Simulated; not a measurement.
## MgS: a form to analyse

```
MgS
1.0
    3.25766     0.00000     0.00000
    0.00000     3.25766     0.00000
    0.00000     0.00000     3.25766
Mg S
1 1
Direct
  0.00000   0.00000   0.00000
  0.50000   0.50000   0.50000
```

Problem. Give the reciprocal lattice vectors (with 2π) and the volume of the Brillouin zone.

Solution. rows in 1/Å:
```
1.9287  0.0000  0.0000
0.0000  1.9287  0.0000
0.0000  0.0000  1.9287
```

Zone volume 7.175 Å⁻³.

Problem. Reduce the Γ-centred 10×10×10 Monkhorst–Pack mesh by symmetry and time reversal: how many points are left?

Solution. 56 of 1000.

The structure was relaxed: HSE06, not spin-polarised, no dispersion term. The cell is a decorated prototype, which may or may not be a known phase. Analysis: spglib and pymatgen, 0.01 Å.
